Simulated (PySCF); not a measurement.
Gas-phase reaction: Ge(OH)₄ ⇌ GeO₂ + O₂ + 4 H

Energies from PySCF, thermal terms from the rigid-rotor harmonic-oscillator model, ideal gas at 1 bar. † marks an energy on the PBE0/def2-TZVP geometry and frequencies; other levels use their own. MP2 freezes the core. 6-31G* has spherical d functions here. Open shells (unrestricted): O₂ (multiplicity 3), H (multiplicity 2); the rest are closed-shell singlets. Ge: all electrons, no relativistic terms. Ge(OH)₄, GeO₂: computed as isolated molecules; such fragments, hydroxides, amides, oligomers or adducts are transient or little studied in the gas. MP2 isn't extrapolated to the basis-set limit.

HF/6-31G* gives ΔH°(298 K) = 1515 kJ.

Question: What do PBE0/def2-SVP†, MP2/def2-TZVPP†, PBE0/def2-QZVP† give?

Answer: PBE0/def2-SVP†: 1710 kJ; MP2/def2-TZVPP†: 1749 kJ; PBE0/def2-QZVP†: 1740 kJ. For scale, ΔH°(298 K) is 1515 kJ at this level, 1783 kJ at ωB97M-V/def2-TZVP†, and runs from 1515 to 1993 kJ over the 20 levels computed († marks an energy on the PBE0/def2-TZVP geometry).
